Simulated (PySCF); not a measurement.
Gas-phase reaction: 3 CH3SiHCl2 + 2 CH → (CH3)3Si + 2 SiHCl3 + C2H3 (vinyl)

Energies from PySCF (xtb for GFN2), thermal terms from the rigid-rotor harmonic-oscillator model, ideal gas at 1 bar. † marks an energy on the PBE0/def2-TZVP geometry and frequencies; other levels use their own. 6-31G* has spherical d functions here. Open shells (unrestricted): CH (multiplicity 2, electronic degeneracy 4), (CH3)3Si (multiplicity 2), C2H3 (vinyl) (multiplicity 2); the rest are closed-shell singlets. GFN2 has no spin-polarisation term. Spin-orbit splitting is ignored; it lowers the true energy and changes the entropy of CH. B3LYP is the form with VWN-RPA correlation. (CH3)3Si: computed as isolated molecules; such fragments, hydroxides, amides, oligomers or adducts are transient or little studied in the gas. The harmonic model lacks anharmonicity and excited electronic states, which grow with temperature; levels with a mode under 35 cm⁻¹ are left out. Internal rotation in CH3SiHCl2, (CH3)3Si is treated as a harmonic vibration of one conformer, which makes the entropy rough. Warning, spin contamination: CH (M06-2X/def2-TZVP†, PBE0/def2-QZVP†, PBE0/def2-TZVP).

ΔH° and ΔS° at 298 K: B3LYP/6-31G* -678 kJ, -154 J/K; GFN2-xTB -790 kJ, -157 J/K; M06-2X/def2-TZVP† -695 kJ, -154 J/K; PBE0/def2-QZVP† -723 kJ, -154 J/K; PBE0/def2-TZVP -724 kJ, -154 J/K.

**Question.** With the heat capacities included, give log10 K (1 bar) at 800, 1400, 1800, 2000, 2500 K from B3LYP/6-31G*, GFN2-xTB, M06-2X/def2-TZVP†, PBE0/def2-QZVP†, PBE0/def2-TZVP.

**Answer.** 
| T (K) | B3LYP/6-31G* | GFN2-xTB | M06-2X/def2-TZVP† | PBE0/def2-QZVP† | PBE0/def2-TZVP |
|---|---|---|---|---|---|
| 800 | 36.0 | 43.1 | 37.0 | 38.9 | 38.9 |
| 1400 | 16.9 | 20.8 | 17.4 | 18.5 | 18.5 |
| 1800 | 11.2 | 14.2 | 11.6 | 12.4 | 12.5 |
| 2000 | 9.2 | 11.9 | 9.6 | 10.3 | 10.4 |
| 2500 | 5.6 | 7.8 | 5.9 | 6.5 | 6.6 |
